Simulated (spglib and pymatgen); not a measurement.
Film: PrCoSb2, P4/nmm, origin choice 1 (No. 129), a = b = 4.3848 Å, c = 9.9442 Å, α = β = γ = 90.00°.

Substrate: Ge, Fd-3m, origin choice 1 (No. 227), a = b = c = 5.6749 Å, α = β = γ = 90.00°; face (001).

### Question
Find a small coincidence cell for low-index faces of PrCoSb2 on Ge (001), and its misfit.

### Answer
This is not unique; one that fits is lattice matching after Zur and McGill, cells up to 250 Å², about 3 % in length and 1 % in angle, strain as put on the film; geometry alone, chemistry at the interface ignored.

```tsv
film face	film meshes	substrate meshes	area (Å²)	side 1 (Å)	side 2 (Å)	angle (°)	strain 1 (%)	strain 2 (%)
(001)	4	5	80.5	8.97	8.97	90.0	+2.3	+2.3
(100)	none	–	–	–	–	–	–	–
(110)	4	15	241.5	12.04	20.06	90.0	-2.9	+0.9
(101)	none	–	–	–	–	–	–	–
```

Ge: Coordinates from mp-32 of the Materials Project (computed, not measured).

Coordinates from mp-1078839 of the Materials Project (computed, not measured). Worked out with spglib and pymatgen to 0.01 Å.
